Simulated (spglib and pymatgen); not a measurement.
```yaml
crystal:
  lattice:
    - [3.45122, -3.88853, 0.00000]
    - [3.45122, 3.88853, 0.00000]
    - [-3.26162, 0.00000, 6.88899]
  atoms:
    - { symbol: Zn, position: [0.00000, 0.50000, 0.50000] }
    - { symbol: Zn, position: [0.50000, 0.00000, 0.00000] }
    - { symbol: H, position: [0.37054, 0.45404, 0.79596] }
    - { symbol: H, position: [0.62946, 0.54596, 0.20404] }
    - { symbol: H, position: [0.54596, 0.62946, 0.70404] }
    - { symbol: H, position: [0.45404, 0.37054, 0.29596] }
    - { symbol: S, position: [0.90559, 0.09441, 0.75000] }
    - { symbol: S, position: [0.09441, 0.90559, 0.25000] }
    - { symbol: O, position: [0.77360, 0.18236, 0.89908] }
    - { symbol: O, position: [0.22640, 0.81764, 0.10092] }
    - { symbol: O, position: [0.81764, 0.22640, 0.60092] }
    - { symbol: O, position: [0.18236, 0.77360, 0.39908] }
    - { symbol: O, position: [0.82197, 0.78753, 0.65838] }
    - { symbol: O, position: [0.17803, 0.21247, 0.34162] }
    - { symbol: O, position: [0.21247, 0.17803, 0.84162] }
    - { symbol: O, position: [0.78753, 0.82197, 0.15838] }
    - { symbol: O, position: [0.38420, 0.61580, 0.75000] }
    - { symbol: O, position: [0.61580, 0.38420, 0.25000] }
```

Problem. Give the reciprocal lattice vectors (with 2π) and the volume of the Brillouin zone.

Solution. rows in 1/Å:
```
 0.9103  -0.8079   0.4310
 0.9103   0.8079   0.4310
 0.0000   0.0000   0.9121
```

Zone volume 1.342 Å⁻³.

Problem. How many irreducible k-points remain of a Γ-centred 5×5×4 mesh, with time reversal?

Solution. 33 of 100.

The structure is the DFT-relaxed one (GGA, GGA+U or r2SCAN) of Materials Project entry mp-643066. By spglib and pymatgen, symprec 0.01 Å.
